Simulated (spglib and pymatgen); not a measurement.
Simulated powder pattern, Fe Kα, λ = 1.93735 Å (kinematic, ideal powder, no thermal factors, no anomalous dispersion; the 14 strongest lines at most, above 1 %, up to 2θ = 90°):

```tsv
2θ (°)	I/Imax (%)
10.96	13
33.31	17
41.89	100
44.93	7.1
50.60	37
58.31	9.4
61.93	7.4
63.11	10
67.72	9.4
69.96	8.7
74.36	12
80.78	7.1
85.00	9.7
89.20	23
```

Task: Which structure gives this pattern?
A. La3SbO3, C2/m (No. 12), a = 13.8748 Å, b = 4.1179 Å, c = 12.3615 Å, α = γ = 90.00°, β = 118.60°
B. LaScSb, I4/mmm (No. 139), a = b = 4.5551 Å, c = 16.7454 Å, α = β = γ = 90.00°
C. LaSb2Pd, P4/nmm, origin choice 1 (No. 129), a = b = 4.5337 Å, c = 10.1390 Å, α = β = γ = 90.00°
D. SmSbPd, P6₃/mmc (No. 194), a = b = 4.5971 Å, c = 7.8488 Å, α = β = 90.00°, γ = 120.00°

Result: C, LaSb2Pd, P4/nmm, origin choice 1 (No. 129), a = b = 4.5337 Å, c = 10.1390 Å, α = β = γ = 90.00°

Other candidates: SmSbPd, DFT-relaxed, Materials Project mp-1019103; LaScSb, DFT-relaxed, Materials Project mp-1076970; La3SbO3, DFT-relaxed, Materials Project mp-1104307.

Coordinates from mp-1078519 of the Materials Project (computed, not measured). Worked out with spglib and pymatgen to 0.01 Å.
